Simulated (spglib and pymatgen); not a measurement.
# TmZnPd in Pnma

Space group Pnma (No. 62); a = 7.0363 Å, b = 4.0316 Å, c = 8.2104 Å, α = β = γ = 90.00°

```csv
atom,site,symmetry,x,y,z
Tm,4c,.m.,0.0505,0.2500,0.3126
Zn,4c,.m.,0.1301,0.2500,0.9364
Pd,4c,.m.,0.2448,0.2500,0.6230
```

In the conventional cell, repeated periodically, the Zn atom at (0.1301, 0.2500, 0.9364) of the first cell is removed; no atom relaxes.

Question: What space group results, and how do the sites split?

Answer: Monoclinic, point group m (order 2, from 8), Pearson symbol mP11. (No energy is implied.) Sites in one of the equivalent settings:

Space group Pm (No. 6); a = 7.0363 Å, b = 4.0316 Å, c = 8.2104 Å, α = β = γ = 90.00°

```json
[
 {"atom": "Tm", "site": "1a", "symmetry": "m", "x": "0.0505", "y": "0.0000", "z": "0.3126"},
 {"atom": "Tm", "site": "1b", "symmetry": "m", "x": "0.9495", "y": "0.5000", "z": "0.6874"},
 {"atom": "Tm", "site": "1b", "symmetry": "m", "x": "0.4495", "y": "0.5000", "z": "0.8126"},
 {"atom": "Tm", "site": "1a", "symmetry": "m", "x": "0.5505", "y": "0.0000", "z": "0.1874"},
 {"atom": "Zn", "site": "1a", "symmetry": "m", "x": "0.6301", "y": "0.0000", "z": "0.5636"},
 {"atom": "Zn", "site": "1b", "symmetry": "m", "x": "0.3699", "y": "0.5000", "z": "0.4364"},
 {"atom": "Zn", "site": "1b", "symmetry": "m", "x": "0.8699", "y": "0.5000", "z": "0.0636"},
 {"atom": "Pd", "site": "1a", "symmetry": "m", "x": "0.2448", "y": "0.0000", "z": "0.6230"},
 {"atom": "Pd", "site": "1b", "symmetry": "m", "x": "0.7552", "y": "0.5000", "z": "0.3770"},
 {"atom": "Pd", "site": "1b", "symmetry": "m", "x": "0.2552", "y": "0.5000", "z": "0.1230"},
 {"atom": "Pd", "site": "1a", "symmetry": "m", "x": "0.7448", "y": "0.0000", "z": "0.8770"}
]
```

Coordinates from mp-1103059 of the Materials Project (computed, not measured). (spglib and pymatgen; tolerance 0.01 Å.)
